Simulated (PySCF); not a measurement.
Gas-phase reaction: 6 SiH₂ ⇌ i-Si₄H₁₀ + 2 SiH, at 600 K and a standard pressure of 1 bar. Level: HF/6-31G*.

Method: PySCF energies plus ideal-gas RRHO corrections (1 bar). 6-31G* has spherical d functions here. Open shells (unrestricted): SiH (multiplicity 2, electronic degeneracy 4); the rest are closed-shell singlets. Spin-orbit splitting is ignored; it lowers the true energy and changes the entropy of SiH. The harmonic model lacks anharmonicity and excited electronic states, which grow with temperature; levels with a mode under 35 cm⁻¹ are left out. Internal rotation in i-Si₄H₁₀ is treated as a harmonic vibration of one conformer, which makes the entropy rough.

| species | E (Ha) | H(600 K) − E (kJ/mol) | S°(600 K) (J/mol/K) |
|---|---|---|---|
| SiH₂ | -289.99888 | 54.4 | 232.8 |
| i-Si₄H₁₀ | -1161.46449 | 320.8 | 529.9 |
| SiH | -289.40904 | 30.6 | 218.9 |
E: electronic energy; H − E holds the zero-point and thermal terms. 1 Ha = 2625.5 kJ/mol.

Problem. Work out ΔH°, ΔS°, ΔG° and log10 K from these numbers.

Solution. 1. ΔE = 1×(-1161.46449) + 2×(-289.40904) − 6×(-289.99888) = -0.28929 Ha = -759.5 kJ.
2. Δ(H − E) = 1×(320.8) + 2×(30.6) − 6×(54.4) = 55.6 kJ, so ΔH° = -703.9 kJ.
3. ΔS° = 1×(529.9) + 2×(218.9) − 6×(232.8) = -429.1 J/K; the number of gas molecules changes by -3.
4. ΔG° = ΔH° − TΔS° = -703.9 − 600×(-429.1)/1000 = -446.4 kJ.
5. log10 K = −ΔG°/(RT ln 10) = 38.85, with RT ln 10 = 11.49 kJ/mol; at standard pressures the products are favoured.
6. A shift of 10 kJ in ΔE would move log10 K by 0.87 here.
For scale, ΔH°(298 K) is -710 kJ at this level, -689 kJ at ωB97M-V/def2-TZVP†, and runs from -839 to -642 kJ over the 17 levels computed († marks an energy on the PBE0/def2-TZVP geometry).
